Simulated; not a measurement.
A geometry optimisation was started from the structure below. [Ga(Me)2(NH2)]+, start shape: pyramidal, angles summing to 284°.

```xyz
12

Ga     0.1969     0.0042     1.1329
C     -0.6650    -1.4887     0.0557
H      0.0884    -2.1226    -0.4160
H     -1.3082    -1.0862    -0.7293
H     -1.2714    -2.1237     0.7049
C     -0.6655     1.4979     0.0551
H     -0.1956     1.5744    -0.9285
H     -0.5456     2.4608     0.5577
H     -1.7321     1.3145    -0.0964
N      1.7471     0.0042     0.1642
H      2.0911     0.7850    -0.3764
H      2.2599    -0.8199    -0.1239
```
Charge +1, spin multiplicity 2.

### Question
Describe the outcome of relaxing it with B3LYP (VWN5)/def2-TZVP, unrestricted.

### Answer
After 38 energy evaluations the energy has fallen by 52.9 kcal/mol and the intended bonds are there, in a shape that is planar with angles of 107°, 107° and 145°. The end point (C2v): minimum.

Final geometry:
```xyz
12

Ga    -0.1570     0.0008    -0.0127
C     -0.7491    -1.8684    -0.1251
H     -0.2911    -2.3445    -0.9927
H     -1.8339    -1.8821    -0.2197
H     -0.4451    -2.4008     0.7768
C     -0.7416     1.8757     0.0069
H     -0.2903     2.4062    -0.8321
H     -0.4257     2.3460     0.9386
H     -1.8271     1.9001    -0.0754
N      1.8592    -0.0089     0.1472
H      2.5167     0.0171    -0.6356
H      2.3850    -0.0413     1.0238
```

At the end point <S²> = 0.76. Bonds are judged by distance (1.2 times the sum of covalent radii, 1.32 for bridging hydrogen, 1.5 where pieces are held stiffly; atoms across a flat four-ring of two O, N, S or halogen bridges, and doubly bridged s-block atoms, are not joined).
